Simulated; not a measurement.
Input file for the program: U-CCSD(T)/def2-TZVPP on H2I2Si (SMILES I[SiH2]I), a point of a bond scan (R = 3.976 Å). Elements past Kr take the def2 small-core potentials; no spin–orbit coupling. The run froze 23 orbitals, filled d shells among them.

Input for the program:
```yaml
crystal:
  periodic: [false, false, false]
  atoms:
    - {symbol: Si, position_ang: [-0.01220099, -1.17808406, 0.03943979]}
    - {symbol: I, position_ang: [2.02978943, 0.17319391, 0.01774177]}
    - {symbol: I, position_ang: [-2.02578381, 0.21357461, -0.03068998]}
    - {symbol: H, position_ang: [-0.07346612, -3.29417250, 3.40533512]}
    - {symbol: H, position_ang: [-0.00659228, -2.04373402, -1.15197011]}
basis:
  gaussian:
    orbitals: def2-TZVPP
correlation: {method: ccsd_t, electrons: outside_noble_gas}
scf: {omitted_lower_state_checks: [cluster_reference]}
magnetization: {spin_polarized: true, initial_magnetization: 0}
```

It printed:

```
WARN dft: RAYON_NUM_THREADS=4 ignored (pool sized by the plan → 4); use --threads N
Functional definition: HF
these checks for a lower state are left out or cut short: cluster_reference
integrals: 0.82 GiB planned
1344 factors; integrals over basis functions are off by at most 1.1e-3 eV
mean field: 1.03 GiB planned
mean field evaluation 1: about -24031.6629 eV, gradient 1.6e1 eV
mean field evaluation 2: about -24031.6685 eV, gradient 1.6e1 eV
mean field evaluation 4: about -24034.8971 eV, gradient 1.9e0 eV
mean field evaluation 8: about -24034.9529 eV, gradient 1.7e-1 eV
mean field evaluation 16: about -24034.9532 eV, gradient 4.9e-4 eV
mean field evaluation 32: about -24038.3843 eV, gradient 2.4e-6 eV
mean field evaluation 64: about -24038.3875 eV, gradient 1.5e-1 eV
mean field -24038.38433728 eV, -883.3943305930 hartree, gradient 2.3e-6 eV, S^2 1.003204; 6 other end points of the search recorded, 0 dependent functions left out
23 core orbitals not correlated
reference -24038.38433728 eV, -883.3943305930 hartree; 10, 10 occupied and 137, 137 virtual orbitals, 1344 factors
second order -10.10685137 eV of doubles, -0.00000000 eV of singles
coupled cluster: 1.92 GiB planned
cycle   1  -10.79327590 eV  change   -6.9e-1 eV  update   8.9e-2
cycle   2  -11.09658804 eV  change   -3.0e-1 eV  update   2.8e-2
cycle   3  -11.16580177 eV  change   -6.9e-2 eV  update   1.7e-2
cycle   4  -11.16158556 eV  change    4.2e-3 eV  update   6.8e-3
cycle   5  -11.16154765 eV  change    3.8e-5 eV  update   3.4e-3
cycle   6  -11.16229483 eV  change   -7.5e-4 eV  update   1.4e-3
cycle   7  -11.16266289 eV  change   -3.7e-4 eV  update   7.2e-4
cycle   8  -11.16279486 eV  change   -1.3e-4 eV  update   5.1e-4
cycle   9  -11.16275854 eV  change    3.6e-5 eV  update   4.4e-4
cycle  10  -11.16278057 eV  change   -2.2e-5 eV  update   3.7e-4
cycle  11  -11.16298408 eV  change   -2.0e-4 eV  update   2.6e-4
cycle  12  -11.16298054 eV  change    3.5e-6 eV  update   1.3e-4
cycle  13  -11.16297014 eV  change    1.0e-5 eV  update   5.8e-5
cycle  14  -11.16293413 eV  change    3.6e-5 eV  update   2.7e-5
cycle  15  -11.16293167 eV  change    2.5e-6 eV  update   1.2e-5
coupled cluster: 1.93 GiB planned
perturbative correction -0.51537722 eV, -0.0189397636 hartree
Total energy: -24050.06264618 eV, -883.8235005290 hartree
Checks for a lower state left out: cluster_reference
```

Self-consistency was reached. Its determinant has ⟨S²⟩ = 1.00, a mixture of spin states.

Cost: around 100 core-seconds (rough).
